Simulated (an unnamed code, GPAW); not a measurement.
## Ballistic transport through butane-1,4-diamine between two Au chains, from relaxation to T(E)

Wanted: T(E) of butane-1,4-diamine between two Au chains at a relaxed geometry in two programs, beside the unrelaxed structure.

Main program and level: GPAW 26.7.0 and the unnamed code; unnamed-code plane waves; relaxation of the junction with the lead ends held; PAW set soft_1, in the first sound run; inputs show where later runs differ.

Report form: the programs' logs are mostly left out.

## 1. Set-up

The cell holds 30 atoms: 12 Au, 2 N, 12 H and 4 C. Cell: a = 9.235 Å, b = 9.000 Å, c = 38.373 Å, α = 90.0°, β = 90.0°, γ = 90.0°. Regions: left lead, 6 atoms (6 Au); channel, 18 atoms (2 N, 12 H and 4 C); right lead, 6 atoms (6 Au). Vacuum lies along a and b. The structure is stacked along c, and the current runs across the ab planes.

## 2. Relaxation

Transmission follows bond lengths closely, so the atoms between the held lead ends are relaxed first, from a slightly shaken start that lets symmetry break.

input.yaml reads:

```yaml
crystal:
  lattice:
    - [9.2346279566, 0.0, 0.0]
    - [0.0, 9.0, 0.0]
    - [0.0, 0.0, 38.3728066889]
  atoms:
    - { symbol: Au, position: [0.5, 0.5, 0.0338781578] }
    - { symbol: Au, position: [0.5, 0.5, 0.1016344734] }
    - { symbol: Au, position: [0.5, 0.5, 0.169390789] }
    - { symbol: Au, position: [0.5, 0.5, 0.2371471046] }
    - { symbol: Au, position: [0.5051154453, 0.5024776113, 0.3041451575] }
    - { symbol: Au, position: [0.4993112734, 0.4990442336, 0.3745066834] }
    - { symbol: "N", position: [0.4148487651, 0.5045870169, 0.4212689718] }
    - { symbol: H, position: [0.3552558512, 0.5904088906, 0.4234970684] }
    - { symbol: H, position: [0.3535321002, 0.409949039, 0.4236994744] }
    - { symbol: H, position: [0.5928328369, 0.6021485788, 0.4487324171] }
    - { symbol: H, position: [0.591410357, 0.4013408721, 0.4476407092] }
    - { symbol: C, position: [0.5167352615, 0.5010293362, 0.4493098029] }
    - { symbol: C, position: [0.4427185444, 0.4947403505, 0.4848242414] }
    - { symbol: H, position: [0.3770135014, 0.5963276219, 0.4864012256] }
    - { symbol: H, position: [0.3735288302, 0.4014130731, 0.4862066659] }
    - { symbol: H, position: [0.6229080122, 0.3983323545, 0.5127888092] }
    - { symbol: H, position: [0.6303110544, 0.5986394648, 0.5144446313] }
    - { symbol: C, position: [0.5523563104, 0.4962157961, 0.5147781818] }
    - { symbol: C, position: [0.4781568824, 0.5012497917, 0.5505825791] }
    - { symbol: H, position: [0.4072756115, 0.4049188608, 0.5526106587] }
    - { symbol: H, position: [0.4105778737, 0.5995357209, 0.5528773985] }
    - { symbol: H, position: [0.6487819642, 0.4071751484, 0.5772326603] }
    - { symbol: H, position: [0.6499508947, 0.5888133116, 0.5787981564] }
    - { symbol: "N", position: [0.582623487, 0.4957213423, 0.5775989117] }
    - { symbol: Au, position: [0.4972406226, 0.4926976366, 0.6276571861] }
    - { symbol: Au, position: [0.4965441969, 0.5012919438, 0.6940214442] }
    - { symbol: Au, position: [0.5, 0.5, 0.7628528954] }
    - { symbol: Au, position: [0.5, 0.5, 0.830609211] }
    - { symbol: Au, position: [0.5, 0.5, 0.8983655266] }
    - { symbol: Au, position: [0.5, 0.5, 0.9661218422] }
kpoints:
  mp_grid: { grid: [1, 1, 2] }
hamiltonian:
  xc: pbe
  pseudopotentials: { kind: paw, paw: { folder: soft_1 } }
scf:
  occupations: { method: fermi_dirac, width: 0.1 }
relax:
  f_tol: 0.03
  max_steps: 80
  constraints: [{ sites: [0, 1, 2, 3, 26, 27, 28, 29] }]
```

Run with:

```sh
$ dft run input.yaml --threads 4 --pin off --max-ram 8192MiB --backend cpu --events-out ev --progress --plain --runs-dir out
```

Wall time 3.6 min (4 threads of AMD EPYC 7R13 (Zen 3), shared host); peak memory 4.7 GiB.

Step by step:

| step | energy less that of the first step (eV) | largest force component (eV/Å) |
| --- | --- | --- |
| 1 | 0.0000 | 3.8906 |
| 2 | -0.8111 | 1.5038 |
| 3 | -1.1551 | 0.5621 |
| 4 | -1.4243 | 0.4390 |
| 5 | -1.5915 | 0.2554 |
| 6 | -1.6848 | 0.2015 |
| 7 | -1.7283 | 0.1628 |
| 8 | -1.7449 | 0.1453 |
| 9 | -1.7532 | 0.1353 |
| 10 | -1.7568 | 0.0768 |
| 11 | -1.7582 | 0.0296 |
| 12 | -1.7582 | 0.0296 |
| 13 | -1.7588 | 0.0342 |
| 14 | -1.7595 | 0.0263 |
| 15 | -1.7595 | 0.0264 |
| 16 | -1.7599 | 0.0213 |
| 17 | -1.7602 | 0.0156 |

The atoms that moved most (Å):

| atom | dx | dy | dz | length |
| --- | --- | --- | --- | --- |
| Au26 | -1.003 | 0.201 | 0.220 | 1.047 |
| Au5 | 1.003 | 0.063 | -0.151 | 1.016 |
| Au6 | 0.226 | 0.077 | -0.438 | 0.499 |
| Au25 | -0.169 | 0.177 | 0.360 | 0.435 |
| H22 | -0.227 | 0.034 | 0.189 | 0.297 |
| H9 | 0.180 | 0.059 | -0.215 | 0.287 |
| H8 | 0.167 | 0.072 | -0.207 | 0.276 |
| N24 | -0.181 | 0.091 | 0.186 | 0.275 |

Numbers from this step:

| Quantity | Value |
| --- | --- |
| free energy | -159763.8616 eV |
| smearing term TS | 0.3631 eV |
| symmetry operations | 1 |

The relaxation lowered the energy of the cell by 1.76 eV.

## 3. Plane waves, PBE

Plane waves give the reference curve, free of the bias of atom-centred orbitals.

This step: unnamed-code plane waves; Landauer transmission by layers, zero bias; PAW set soft_1 (unnamed code).

input.yaml reads:

```yaml
crystal:
  lattice:
    - [9.2346279566, 0.0, 0.0]
    - [0.0, 9.0, 0.0]
    - [0.0, 0.0, 38.3728066889]
  atoms:
    - { symbol: Au, position: [0.5, 0.5, 0.0338781578] }
    - { symbol: Au, position: [0.5, 0.5, 0.1016344734] }
    - { symbol: Au, position: [0.5, 0.5, 0.169390789] }
    - { symbol: Au, position: [0.5, 0.5, 0.2371471046] }
    - { symbol: Au, position: [0.6137167286, 0.5094317109, 0.3002118763] }
    - { symbol: Au, position: [0.5237566369, 0.5075848026, 0.3630899663] }
    - { symbol: "N", position: [0.4397470971, 0.5073699932, 0.4176703079] }
    - { symbol: H, position: [0.3733169033, 0.5984462323, 0.4180949352] }
    - { symbol: H, position: [0.3730490649, 0.4164791409, 0.4180881572] }
    - { symbol: H, position: [0.6063793674, 0.6041211101, 0.4469407268] }
    - { symbol: H, position: [0.6040038246, 0.4082644749, 0.4472736061] }
    - { symbol: C, position: [0.5347004187, 0.5071423993, 0.4490140048] }
    - { symbol: C, position: [0.4518877248, 0.5092419262, 0.4838871534] }
    - { symbol: H, position: [0.3827071743, 0.6090632765, 0.4848343294] }
    - { symbol: H, position: [0.378125455, 0.4129464344, 0.4848489166] }
    - { symbol: H, position: [0.6192444146, 0.4060090739, 0.5153944117] }
    - { symbol: H, position: [0.6261182986, 0.6020134414, 0.5150835298] }
    - { symbol: C, position: [0.5512226768, 0.5066670825, 0.5161891996] }
    - { symbol: C, position: [0.4683607869, 0.5106781939, 0.5510479957] }
    - { symbol: H, position: [0.3933347548, 0.4163413427, 0.5528995259] }
    - { symbol: H, position: [0.4025752353, 0.6119924843, 0.5529625783] }
    - { symbol: H, position: [0.6242394763, 0.4109617061, 0.582163579] }
    - { symbol: H, position: [0.6346241019, 0.5926044065, 0.5819238103] }
    - { symbol: "N", position: [0.5629900395, 0.5057935353, 0.5824385888] }
    - { symbol: Au, position: [0.4789886913, 0.5124074682, 0.6370264334] }
    - { symbol: Au, position: [0.3878847406, 0.5236010401, 0.6997655298] }
    - { symbol: Au, position: [0.5, 0.5, 0.7628528954] }
    - { symbol: Au, position: [0.5, 0.5, 0.830609211] }
    - { symbol: Au, position: [0.5, 0.5, 0.8983655266] }
    - { symbol: Au, position: [0.5, 0.5, 0.9661218422] }
kpoints:
  mp_grid: { grid: [1, 1, 2] }
hamiltonian:
  xc: pbe
  pseudopotentials: { kind: paw, paw: { folder: soft_1 } }
scf:
  occupations: { method: fermi_dirac, width: 0.1 }
output:
  transmission:
    leads: [[0, 1]]
    e_range: [-2, 2]
    de: 0.025
    kmesh: [1, 1]
    reduced_basis: true
  write_potential: true
  write_density: true
  volumetric_format: npy
  elf: true
```

Wall time 2.5 min (4 threads); peak memory 4.9 GiB.

This step gave:

| Item | Value |
| --- | --- |
| free energy | -159763.8614 eV |
| lead level | 0 eV from the Fermi level |
| transmission at the Fermi level (one spin) | 8.89e-4 |
| open channels of the lead at the Fermi level (one spin) | 1 |
| step of the potential along the lead | 30.4 meV |
| offset of the lead | 0 Å |
| filling of the lead less its bulk value, in size | 103.4 meV |
| conductance | 8.94e-4 G₀ |

One spin. Transmission, zone mean against energy, zero at the Fermi level:

| energy (eV) | transmission, zone mean |
| --- | --- |
| -2.000 | 0.00954 |
| -1.800 | 0.00902 |
| -1.600 | 0.00280 |
| -1.575 | 0.00344 |
| -1.425 | 0.0338 |
| -1.400 | 0.0242 |
| -1.200 | 0.00177 |
| -1.125 | 0.0245 |
| -1.000 | 0.00277 |
| -0.800 | 0.00136 |
| -0.600 | 0.00111 |
| -0.400 | 0.00104 |
| -0.200 | 0.00141 |
| 0.000 | 8.9e-4 |
| 0.200 | 8.6e-4 |
| 0.400 | 9.4e-4 |
| 0.600 | 0.00111 |
| 0.800 | 0.00142 |
| 1.000 | 0.00191 |
| 1.200 | 0.00268 |
| 1.400 | 0.00377 |
| 1.600 | 0.00468 |
| 1.625 | 0.00469 |
| 1.800 | 0.00265 |
| 2.000 | 0.0191 |

One spin. Open channels, zone mean against energy, zero at the Fermi level:

energy (eV), open channels, zone mean and a bar from the least value:
```
   -2.000       3.00 ############
   -1.900       3.00 ############
   -1.800       3.00 ############
   -1.700       3.00 ############
   -1.600       3.00 ############
   -1.500       3.00 ############
   -1.400       5.00 ########################
   -1.300       5.00 ########################
   -1.200       5.00 ########################
   -1.100       6.00 ##############################
   -1.000       6.00 ##############################
   -0.900       4.00 ##################
   -0.800       4.00 ##################
   -0.700       4.00 ##################
   -0.600       4.00 ##################
   -0.500       4.00 ##################
   -0.400       4.00 ##################
   -0.300       4.00 ##################
   -0.200       3.00 ############
   -0.100       1.00 
    0.000       1.00 
    0.100       1.00 
    0.200       1.00 
    0.300       1.00 
    0.400       1.00 
    0.500       1.00 
    0.600       1.00 
    0.700       1.00 
    0.800       1.00 
    0.900       1.00 
    1.000       1.00 
    1.100       1.00 
    1.200       1.00 
    1.300       1.00 
    1.400       1.00 
    1.500       1.00 
    1.600       1.00 
    1.700       1.00 
    1.800       1.00 
    1.900       1.00 
    2.000       1.00
```

Crystal 0, spin -, k parallel (0, 0); distinct values, listed up to 1.5 1/Å. Im kz of the slowest decaying states against energy, zero at the Fermi level:

| energy (eV) | decay 1 (Å⁻¹) | decay 2 (Å⁻¹) | decay 3 (Å⁻¹) | decay 4 (Å⁻¹) |
| --- | --- | --- | --- | --- |
| -2.000 | 0.621 | 0.706 | 0.706 | 1.45 |
| -1.800 | 0.550 | 0.578 | 0.578 | 1.43 |
| -1.600 | 0.381 | 0.382 | 0.466 | 1.41 |
| -1.400 | 0.359 | 1.39 | 1.40 | 1.40 |
| -1.200 | 0.197 | 1.37 | 1.38 | 1.38 |
| -1.000 | 1.36 | 1.36 | 1.36 | 1.47 |
| -0.800 | 0.352 | 0.352 | 1.34 | 1.34 |
| -0.600 | 0.533 | 0.533 | 1.32 | 1.32 |
| -0.400 | 0.645 | 0.645 | 1.30 | 1.30 |
| -0.200 | 0.108 | 0.727 | 1.28 | 1.28 |
| 0.000 | 0.123 | 0.124 | 0.254 | 0.791 |
| 0.200 | 0.197 | 0.198 | 0.342 | 0.844 |
| 0.400 | 0.245 | 0.245 | 0.410 | 0.888 |
| 0.600 | 0.279 | 0.280 | 0.465 | 0.926 |
| 0.800 | 0.306 | 0.306 | 0.511 | 0.959 |
| 1.000 | 0.327 | 0.327 | 0.551 | 0.988 |
| 1.200 | 0.342 | 0.343 | 0.585 | 1.01 |
| 1.400 | 0.354 | 0.355 | 0.614 | 1.04 |
| 1.600 | 0.362 | 0.363 | 0.640 | 1.06 |
| 1.800 | 0.367 | 0.368 | 0.663 | 1.05 |
| 2.000 | 0.369 | 0.369 | 0.684 | 1.02 |

Crystal 0, spin -, k parallel (0, 0). Re kz of states that move upwards against energy, zero at the Fermi level:

| energy (eV) | channel 1 (Å⁻¹) | channel 2 (Å⁻¹) | channel 3 (Å⁻¹) | channel 4 (Å⁻¹) | channel 5 (Å⁻¹) | channel 6 (Å⁻¹) |
| --- | --- | --- | --- | --- | --- | --- |
| -2.000 | -0.693 | -0.692 | 0.643 | - | - | - |
| -1.800 | -0.629 | -0.628 | 0.671 | - | - | - |
| -1.600 | -0.568 | -0.568 | 0.700 | - | - | - |
| -1.400 | -0.511 | -0.510 | 0.282 | 0.283 | 0.731 | - |
| -1.200 | -0.454 | -0.453 | 0.611 | 0.611 | 0.766 | - |
| -1.000 | -0.397 | -0.396 | 0.229 | 0.805 | 0.930 | 0.930 |
| -0.800 | -0.338 | -0.338 | 0.380 | 0.854 | - | - |
| -0.600 | -0.276 | -0.275 | 0.483 | 0.917 | - | - |
| -0.400 | -0.206 | -0.204 | 0.562 | 1.01 | - | - |
| -0.200 | -0.109 | -0.107 | 0.625 | - | - | - |
| 0.000 | 0.675 | - | - | - | - | - |
| 0.200 | 0.715 | - | - | - | - | - |
| 0.400 | 0.749 | - | - | - | - | - |
| 0.600 | 0.779 | - | - | - | - | - |
| 0.800 | 0.805 | - | - | - | - | - |
| 1.000 | 0.829 | - | - | - | - | - |
| 1.200 | 0.852 | - | - | - | - | - |
| 1.400 | 0.873 | - | - | - | - | - |
| 1.600 | 0.893 | - | - | - | - | - |
| 1.800 | 0.913 | - | - | - | - | - |
| 2.000 | 0.932 | - | - | - | - | - |

The electrostatic potential energy of an electron (with the applied field's), less the Fermi level, planar mean oscillates, so the rows of the table below give means over windows of 2 Å about each position, cut where the curve ends. Its first 14 maxima inside the range that stand out by 2 % of the span (Å: eV): 2.6: 6.04, 5.3: 5.97, 7.8: 5.87, 10.2: 5.35, 12.6: 4.88, 15.1: 3.66, 16.6: 2.30, 17.9: 2.39, 19.2: 2.17, 20.5: 2.39, 21.7: 2.30, 23.3: 3.66, 25.7: 4.87, 28.1: 5.35. Its first 14 minima: 1.3: 4.51, 3.8: 4.48, 6.5: 4.43, 9.1: 4.14, 11.5: 3.73, 14.1: 2.85, 16.1: 1.79, 17.2: 1.43, 18.6: 1.34, 19.8: 1.34, 21.2: 1.43, 22.3: 1.79, 24.3: 2.85, 26.9: 3.72.

The electrostatic potential energy of an electron (with the applied field's), less the Fermi level, planar mean by z; means over each step:

| z (Å) | electrostatic potential energy of an electron (with the applied field's), less the Fermi level, planar mean (eV) |
| --- | --- |
| 0 | 5.50 |
| 2 | 5.31 |
| 4 | 5.04 |
| 6 | 5.13 |
| 8 | 5.26 |
| 10 | 4.78 |
| 12 | 4.27 |
| 14 | 3.39 |
| 16 | 2.49 |
| 18 | 1.81 |
| 20 | 1.91 |
| 22 | 2.11 |
| 24 | 3.26 |
| 26 | 4.28 |
| 28 | 4.74 |
| 30 | 5.06 |
| 32 | 4.99 |
| 34 | 5.14 |
| 36 | 5.46 |
| 38 | 5.15 |

The valence density, planar mean oscillates, so the rows of the table below give means over windows of 1 Å about each position, cut where the curve ends. Its first 14 maxima inside the range that stand out by 2 % of the span (Å: e/Å³): 1.3: 0.207, 3.8: 0.205, 6.5: 0.207, 9.1: 0.208, 11.5: 0.209, 13.9: 0.208, 16.1: 0.0830, 17.2: 0.0683, 18.6: 0.0687, 19.8: 0.0687, 21.2: 0.0682, 22.3: 0.0830, 24.4: 0.208, 26.9: 0.209. Its first 14 minima: 2.6: 0.0149, 5.3: 0.0148, 7.8: 0.0152, 10.4: 0.0183, 12.8: 0.0206, 15.1: 0.0189, 16.6: 0.0514, 17.9: 0.0398, 19.2: 0.0492, 20.5: 0.0399, 21.7: 0.0512, 23.3: 0.0189, 25.6: 0.0208, 28.0: 0.0183.

Valence density, planar mean against z; means over each step:

| z (Å) | valence density, planar mean (e/Å³) |
| --- | --- |
| 0 | 0.0221 |
| 1 | 0.142 |
| 2 | 0.0737 |
| 3 | 0.0451 |
| 4 | 0.163 |
| 5 | 0.0275 |
| 6 | 0.109 |
| 7 | 0.109 |
| 8 | 0.0277 |
| 9 | 0.164 |
| 10 | 0.0466 |
| 11 | 0.107 |
| 12 | 0.114 |
| 13 | 0.0440 |
| 14 | 0.167 |
| 15 | 0.0333 |
| 16 | 0.0671 |
| 17 | 0.0595 |
| 18 | 0.0486 |
| 19 | 0.0578 |
| 20 | 0.0560 |
| 21 | 0.0563 |
| 22 | 0.0659 |
| 23 | 0.0363 |
| 24 | 0.120 |
| 25 | 0.101 |
| 26 | 0.0540 |
| 27 | 0.160 |
| 28 | 0.0299 |
| 29 | 0.147 |
| 30 | 0.0693 |
| 31 | 0.0486 |
| 32 | 0.161 |
| 33 | 0.0260 |
| 34 | 0.114 |
| 35 | 0.104 |
| 36 | 0.0291 |
| 37 | 0.165 |
| 38 | 0.0512 |

ELF in the ca plane at fractional y = 0.506, with atoms of Au and N and C within 0.2 Å of it. It is the smooth field of the valence electrons, not physical close to the nuclei.

Values, 13 rows by 16 columns, each cell a mean:
```
0.00 0.00 0.00 0.00 0.00 0.00 0.00 0.00 0.00 0.00 0.00 0.00 0.00 0.00 0.00 0.00
0.01 0.00 0.00 0.00 0.00 0.00 0.00 0.00 0.00 0.00 0.00 0.00 0.00 0.00 0.01 0.01
0.07 0.01 0.01 0.01 0.00 0.02 0.01 0.02 0.01 0.00 0.04 0.02 0.00 0.01 0.04 0.03
0.21 0.04 0.07 0.09 0.02 0.19 0.07 0.12 0.15 0.03 0.14 0.07 0.01 0.03 0.14 0.13
0.36 0.08 0.32 0.39 0.09 0.55 0.25 0.36 0.54 0.16 0.30 0.16 0.06 0.07 0.27 0.27
0.44 0.26 0.41 0.43 0.44 0.36 0.57 0.60 0.51 0.35 0.46 0.25 0.22 0.17 0.38 0.47
0.40 0.69 0.71 0.67 0.56 0.70 0.68 0.53 0.69 0.36 0.65 0.32 0.39 0.31 0.44 0.61
0.28 0.55 0.54 0.38 0.44 0.32 0.41 0.49 0.13 0.36 0.49 0.32 0.58 0.42 0.34 0.43
0.12 0.34 0.38 0.11 0.47 0.12 0.22 0.33 0.04 0.29 0.29 0.26 0.51 0.35 0.20 0.26
0.02 0.05 0.09 0.02 0.11 0.03 0.04 0.06 0.01 0.15 0.14 0.16 0.34 0.23 0.07 0.10
0.00 0.00 0.01 0.00 0.01 0.00 0.00 0.00 0.00 0.04 0.04 0.08 0.19 0.13 0.02 0.01
0.00 0.00 0.00 0.00 0.00 0.00 0.00 0.00 0.00 0.01 0.01 0.03 0.07 0.04 0.01 0.00
0.00 0.00 0.00 0.00 0.00 0.00 0.00 0.00 0.00 0.00 0.00 0.01 0.01 0.01 0.00 0.00
```
Columns run along c (16.0 Å, from fractional 0.37 to 0.79 of the cell), rows up along a (9.2 Å). Atoms in or near the plane, at fractional coordinates: N at (0.42, 0.44), C at (0.45, 0.53), C at (0.48, 0.45), C at (0.52, 0.55), C at (0.55, 0.47), N at (0.58, 0.56), Au at (0.64, 0.48), Au at (0.70, 0.39), Au at (0.76, 0.50).

Valence density in the ca plane at fractional y = 0.506, with atoms of Au and N and C within 0.2 Å of it. It is the smooth field of the valence electrons, not physical close to the nuclei.

Ten steps, logarithmic in the rise over the least value, from '0' (0 e/Å³) to '9' (13 e/Å³), each cell a mean:
```
00000000000000000000000000000000000000000000
00000000000000000000000000000000000000000000
00000000000000000000000000000000000000000000
00000000000000000000000000000000000000000000
00000000000000000000000000000000000000000000
00000000000000000000000000000000000000000000
00000000000000000000000000000000000000000000
11000001110000121100122210000000000000000000
32100012321001343211245431111100000000012221
74210124543113455322356642234321000000124553
86322235554334555544467753467642111111247886
97334555555555555555556543689863223322268997
75346665445555444455543323699963346653358997
43346764334555322345431112588753478975346775
21235653112443211234320001355533479985223332
00013321001222100012110000122212378874211111
00001110000110000000000000000001246642100000
00000000000000000000000000000000122221000000
00000000000000000000000000000000001100000000
00000000000000000000000000000000000000000000
00000000000000000000000000000000000000000000
00000000000000000000000000000000000000000000
00000000000000000000000000000000000000000000
00000000000000000000000000000000000000000000
```
Columns run along c (16.0 Å, from fractional 0.37 to 0.79 of the cell), rows up along a (9.2 Å). Atoms in or near the plane, at fractional coordinates: N at (0.42, 0.44), C at (0.45, 0.53), C at (0.48, 0.45), C at (0.52, 0.55), C at (0.55, 0.47), N at (0.58, 0.56), Au at (0.64, 0.48), Au at (0.70, 0.39), Au at (0.76, 0.50).

Electrostatic potential energy in the ca plane at fractional y = 0.506, with atoms of Au and N and C within 0.2 Å of it. With pseudopotentials it is smooth inside the atoms' cores, unlike the true potential.

Values in eV, 13 rows by 16 columns, each cell a mean:
```
  1   0   0   0   0   0   0   0   0   1   1   2   2   2   2   2
  1   1   0   0   0   0   0   0   0   0   1   2   2   2   2   2
  1   1   0   0  -1  -1  -1  -1  -1   0   1   2   2   2   2   2
  1   1   0  -1  -1  -1  -1  -2  -2   0   1   2   2   2   2   2
 -4   0  -3  -5  -2  -9  -4  -6 -14  -1  -1   1   2   2   0  -2
-30  -2 -21 -33  -7 -42 -20 -23 -42 -11 -25  -3   1   1 -20 -33
-32 -21 -32 -31 -39 -27 -32 -36 -16 -26 -49 -13 -15  -8 -33 -46
 -8 -30 -26  -8 -38  -7 -17 -20  -1 -14 -37 -12 -46 -29 -13 -22
  0  -5  -4  -2  -4  -2  -2  -2   0   0  -2  -4 -39 -23   0   1
  0  -1  -1  -1  -1  -1  -1   0   0   1   1   1  -5  -2   2   2
  0   0  -1  -1  -1   0   0   0   0   1   2   2   2   2   2   2
  1   0   0   0   0   0   0   0   0   1   1   2   2   2   2   2
  1   0   0   0   0   0   0   0   0   1   1   2   2   2   2   2
```
Columns run along c (16.0 Å, from fractional 0.37 to 0.79 of the cell; values clipped at the 3rd and 97th percentile), rows up along a (9.2 Å). Atoms in or near the plane, at fractional coordinates: N at (0.42, 0.44), C at (0.45, 0.53), C at (0.48, 0.45), C at (0.52, 0.55), C at (0.55, 0.47), N at (0.58, 0.56), Au at (0.64, 0.48), Au at (0.70, 0.39), Au at (0.76, 0.50).

The largest of the program's own error estimates on the conductance is 14 %. T at the Fermi level is 8.9e-4; the potential still steps by 30.4 meV from one lead period to the next, more than the program accepts for a lead, so the cell is too short for a firm reference, and the program's own error estimates apply.

[end of part 1 of 3]

[Logs are printed without paths, hosts, clocks, repeated set-up lines and the standing remarks that a program may print on its own settings, such as how far it seeks lower states.]

[Hosts, paths, dates, database ids (printed as entryN), source tags and the programs' standing remarks are cut or masked in the printed files.]
